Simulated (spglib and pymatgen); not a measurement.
**Zr4Rh2N: one structure**

```yaml
crystal:
  lattice:
    - [0.00000, 6.19863, 6.19863]
    - [6.19863, 0.00000, 6.19863]
    - [6.19863, 6.19863, 0.00000]
  atoms:
    - { symbol: Zr, position: [0.12500, 0.62500, 0.62500] }
    - { symbol: Zr, position: [0.62500, 0.62500, 0.12500] }
    - { symbol: Zr, position: [0.62500, 0.12500, 0.62500] }
    - { symbol: Zr, position: [0.62500, 0.62500, 0.62500] }
    - { symbol: Zr, position: [0.81714, 0.81714, 0.18286] }
    - { symbol: Zr, position: [0.06714, 0.06714, 0.43286] }
    - { symbol: Zr, position: [0.18286, 0.18286, 0.81714] }
    - { symbol: Zr, position: [0.43286, 0.43286, 0.06714] }
    - { symbol: Zr, position: [0.18286, 0.81714, 0.81714] }
    - { symbol: Zr, position: [0.43286, 0.06714, 0.06714] }
    - { symbol: Zr, position: [0.81714, 0.18286, 0.18286] }
    - { symbol: Zr, position: [0.06714, 0.43286, 0.43286] }
    - { symbol: Zr, position: [0.81714, 0.18286, 0.81714] }
    - { symbol: Zr, position: [0.06714, 0.43286, 0.06714] }
    - { symbol: Zr, position: [0.18286, 0.81714, 0.18286] }
    - { symbol: Zr, position: [0.43286, 0.06714, 0.43286] }
    - { symbol: Rh, position: [0.77375, 0.40875, 0.40875] }
    - { symbol: Rh, position: [0.84125, 0.84125, 0.47625] }
    - { symbol: Rh, position: [0.40875, 0.77375, 0.40875] }
    - { symbol: Rh, position: [0.84125, 0.84125, 0.84125] }
    - { symbol: Rh, position: [0.40875, 0.40875, 0.40875] }
    - { symbol: Rh, position: [0.84125, 0.47625, 0.84125] }
    - { symbol: Rh, position: [0.40875, 0.40875, 0.77375] }
    - { symbol: Rh, position: [0.47625, 0.84125, 0.84125] }
    - { symbol: N, position: [0.62500, 0.12500, 0.12500] }
    - { symbol: N, position: [0.12500, 0.12500, 0.62500] }
    - { symbol: N, position: [0.12500, 0.62500, 0.12500] }
    - { symbol: N, position: [0.12500, 0.12500, 0.12500] }
```

Question: Convert this structure to an XYZ file.

Answer: 
```xyz
28
Lattice="0.0000 6.1986 6.1986 6.1986 0.0000 6.1986 6.1986 6.1986 0.0000" Properties=species:S:1:pos:R:3 pbc="T T T"
Zr     7.7483     4.6490     4.6490
Zr     4.6490     4.6490     7.7483
Zr     4.6490     7.7483     4.6490
Zr     7.7483     7.7483     7.7483
Zr     6.1986     6.1986    10.1303
Zr     3.0993     3.0993     0.8324
Zr     6.1986     6.1986     2.2670
Zr     3.0993     3.0993     5.3663
Zr    10.1303     6.1986     6.1986
Zr     0.8324     3.0993     3.0993
Zr     2.2670     6.1986     6.1986
Zr     5.3663     3.0993     3.0993
Zr     6.1986    10.1303     6.1986
Zr     3.0993     0.8324     3.0993
Zr     6.1986     2.2670     6.1986
Zr     3.0993     5.3663     3.0993
Rh     5.0674     7.3299     7.3299
Rh     8.1667     8.1667    10.4292
Rh     7.3299     5.0674     7.3299
Rh    10.4292    10.4292    10.4292
Rh     5.0674     5.0674     5.0674
Rh     8.1667    10.4292     8.1667
Rh     7.3299     7.3299     5.0674
Rh    10.4292     8.1667     8.1667
N      1.5497     4.6490     4.6490
N      4.6490     4.6490     1.5497
N      4.6490     1.5497     4.6490
N      1.5497     1.5497     1.5497
```

Coordinates from mp-1194108 of the Materials Project (computed, not measured). By spglib and pymatgen, symprec 0.01 Å.
